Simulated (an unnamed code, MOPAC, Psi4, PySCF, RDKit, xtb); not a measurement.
Pair of molecules: CH4 (SMILES C) (first 5 atoms) with C3H8O (SMILES CC(C)O); geometry from B3LYP-D3(BJ)/def2-TZVP, rigid monomers moved along the line of their centres of mass till H3···O9 is 2.98 Å.
(charge 0, multiplicity 1):
```xyz
17

C     -0.0238     0.0860     0.2567
H      0.5508     0.9970     0.4247
H     -0.0284    -0.5165     1.1637
H     -1.0466     0.3504    -0.0104
H      0.4270    -0.4768    -0.5603
C      1.2666     0.7195     4.5821
C      0.0062    -0.0974     4.8326
C     -1.2595     0.6611     4.4797
O     -0.0007    -1.2919     4.0401
H      1.2718     1.6234     5.1948
H      1.3273     1.0100     3.5319
H      2.1626     0.1449     4.8320
H     -0.0325    -0.3751     5.8949
H     -2.1362     0.0348     4.6461
H     -1.2427     0.9572     3.4294
H     -1.3511     1.5586     5.0934
H      0.8124    -1.7792     4.2113
```

```json
[
 {"level": "UFF", "interaction energy (kcal/mol)": "-1.09", "cost": "-"},
 {"level": "AM1", "interaction energy (kcal/mol)": "-0.11", "cost": "-"},
 {"level": "GFN2-xTB", "interaction energy (kcal/mol)": "-1.16", "cost": "-"},
 {"level": "HF/3-21G (no counterpoise)", "interaction energy (kcal/mol)": "-1.51", "cost": "-"},
 {"level": "PBE/def2-TZVPPD", "interaction energy (kcal/mol)": "-0.55", "cost": "×1"},
 {"level": "r2SCAN/def2-TZVPPD", "interaction energy (kcal/mol)": "-0.61", "cost": "×2"},
 {"level": "B3LYP/6-31G*", "interaction energy (kcal/mol)": "-0.04", "cost": "-"},
 {"level": "PBE0/def2-TZVPPD", "interaction energy (kcal/mol)": "-0.48", "cost": "×2"},
 {"level": "PBE0-D4/def2-TZVPPD", "interaction energy (kcal/mol)": "-1.20", "cost": "×2"},
 {"level": "wB97X-V/def2-TZVPPD", "interaction energy (kcal/mol)": "-1.12", "cost": "×2"},
 {"level": "wB97M-V/def2-TZVPPD", "interaction energy (kcal/mol)": "-1.01", "cost": "×3"},
 {"level": "MP2/6-31G* (no counterpoise)", "interaction energy (kcal/mol)": "-1.64", "cost": "-"},
 {"level": "MP2/aug-cc-pVDZ", "interaction energy (kcal/mol)": "-0.92", "cost": "×1"},
 {"level": "SAPT0/jun-cc-pV(D+d)Z", "interaction energy (kcal/mol)": "-0.74", "cost": "-"}
]
```

The rows run from -1.64 (MP2/6-31G* (no counterpoise)) to -0.04 kcal/mol (B3LYP/6-31G*). The dispersion term adds -0.72 in PBE0-D4. The 5 functionals in def2-TZVPPD without D3 or D4 span 0.64, from wB97X-V to PBE0.

Counterpoise-corrected where a basis set is named; no monomer relaxation. Rows marked so take none. RDKit's UFF carries no charges.

Correlated levels freeze the cores. Rows in 3-21G, 6-31G* carry no dispersion term and start afresh at each structure (6-31G* with six Cartesian d functions). MP2/6-31G* freezes PySCF's default core. The state that AM1 reach isn't checked.

The values were computed with the unnamed code with Gaussian orbitals; MOPAC for AM1 (differences of heats of formation); Psi4 for SAPT; PySCF for 3-21G rows, 6-31G* rows, the dispersion terms; RDKit for the force fields; xtb for the GFN methods. Each number belongs to the level named beside it.

Costs are rough ratios of core time to PBE/def2-TZVPPD (about 23 s over the structures, on one shared machine); a dash marks a level with no comparable run of its own.
